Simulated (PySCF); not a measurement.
Gas-phase reaction: GeHCl3 + H = GeH2Cl2 + Cl

Method: PySCF energies plus ideal-gas RRHO corrections (1 bar). † marks an energy on the PBE0/def2-TZVP geometry and frequencies; other levels use their own. CCSD(T) freezes the core. Open shells (unrestricted): H (multiplicity 2), Cl (multiplicity 2, electronic degeneracy 6); the rest are closed-shell singlets. Spin-orbit splitting is ignored; it lowers the true energy and changes the entropy of Cl. B3LYP is the form with VWN-RPA correlation. Ge: all electrons, no relativistic terms. CCSD(T) isn't extrapolated to the basis-set limit; its ΔH°(298 K) is 34.7 kJ in def2-SVP and 45.7 kJ in def2-TZVPP. The harmonic model lacks anharmonicity and excited electronic states, which grow with temperature; levels with a mode under 35 cm⁻¹ are left out.

ΔH° and ΔS° at 298 K: B3LYP/def2-TZVP† 35 kJ, 25 J/K; CCSD(T)/def2-SVP† 35 kJ, 25 J/K; HF/def2-TZVP† 23 kJ, 25 J/K; M06-2X/def2-TZVP† 68 kJ, 25 J/K; PBE/def2-SVP 70 kJ, 24 J/K; PBE0/def2-QZVP† 60 kJ, 25 J/K.

### Question
With the heat capacities included, give log10 K (1 bar) at 500, 600, 1000, 1400, 2500 K from B3LYP/def2-TZVP†, CCSD(T)/def2-SVP†, HF/def2-TZVP†, M06-2X/def2-TZVP†, PBE/def2-SVP, PBE0/def2-QZVP†.

### Answer
```tsv
T (K)	B3LYP/def2-TZVP†	CCSD(T)/def2-SVP†	HF/def2-TZVP†	M06-2X/def2-TZVP†	PBE/def2-SVP	PBE0/def2-QZVP†
500	-2.5	-2.4	-1.2	-5.8	-6.1	-5.0
600	-1.9	-1.9	-0.9	-4.7	-5.0	-4.0
1000	-0.8	-0.8	-0.2	-2.5	-2.7	-2.1
1400	-0.4	-0.4	0.0	-1.6	-1.8	-1.3
2500	0.0	0.0	0.2	-0.7	-0.8	-0.5
```
